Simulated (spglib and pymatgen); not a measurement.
# Sr₂CoWO₆: one structure

Space group P2₁/c (No. 14); a = 5.723 Å, b = 5.680 Å, c = 9.823 Å, α = γ = 90.00°, β = 125.56°

```
atom  site  symmetry       x       y       z
----  ----  --------  ------  ------  ------
Sr      4e         1  0.2489  0.5128  0.2511
Co      2d        -1  0.5000  0.0000  0.5000
W       2a        -1  0.0000  0.0000  0.0000
O       4e         1  0.7050  0.4924  0.2585
O       4e         1  0.8094  0.2605  0.0289
O       4e         1  0.2318  0.2786  0.4731
```

**Question.** List the spots of the zero-order Laue zone for the beam along [111].

**Answer.** one of each Friedel pair, out to 0.93 1/Å (kinematic intensities, thin crystal, no double diffraction; above 0.5 % of the strongest):

```tsv
hkl	g (1/Å)	d (Å)	I (%)
0 1 -1	0.216	4.629	7.8
2 0 -2	0.349	2.861	100
2 1 -3	0.411	2.433	7.5
0 2 -2	0.432	2.315	12
2 -2 0	0.555	1.800	2.2
2 2 -4	0.556	1.799	3.5
1 -3 2	0.671	1.490	0.7
4 0 -4	0.699	1.431	65
4 1 -5	0.732	1.367	4.9
2 -3 1	0.736	1.359	3.4
4 -2 -2	0.821	1.217	0.6
4 2 -6	0.822	1.217	0.8
3 -3 0	0.833	1.200	0.8
3 3 -6	0.834	1.199	0.7
0 4 -4	0.864	1.157	42
2 -4 2	0.932	1.073	18
```

Structure: Materials Project mp-19207, relaxed with DFT. By spglib and pymatgen, symprec 0.01 Å.
